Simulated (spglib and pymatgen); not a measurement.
## CeZnAu in Pnma

Space group Pnma (No. 62); a = 7.1544 Å, b = 4.6271 Å, c = 7.9891 Å, α = 90.00°, β = 90.00°, γ = 90.00°

```json
[
 {"atom": "Ce", "site": "4c", "symmetry": ".m.", "x": "0.0059", "y": "0.2500", "z": "0.7764"},
 {"atom": "Zn", "site": "4c", "symmetry": ".m.", "x": "0.2055", "y": "0.2500", "z": "0.4180"},
 {"atom": "Au", "site": "4c", "symmetry": ".m.", "x": "0.2752", "y": "0.2500", "z": "0.0864"}
]
```

Question: Do the factor-group analysis of the Γ-point phonons.

Answer: Point group mmm, 12 atoms in the primitive cell, 36 modes. Γ = 6Ag + 3B1g + 6B2g + 3B3g + 3Au + 6B1u + 3B2u + 6B3u. Acoustic: B1u + B2u + B3u. IR active: 5B1u + 2B2u + 5B3u. Raman active: 6Ag + 3B1g + 6B2g + 3B3g. Silent: 3Au. (Labels as in phonopy's character tables, standard setting.)

Coordinates from mp-13549 of the Materials Project (computed, not measured). Analysis: spglib and pymatgen, 0.01 Å.
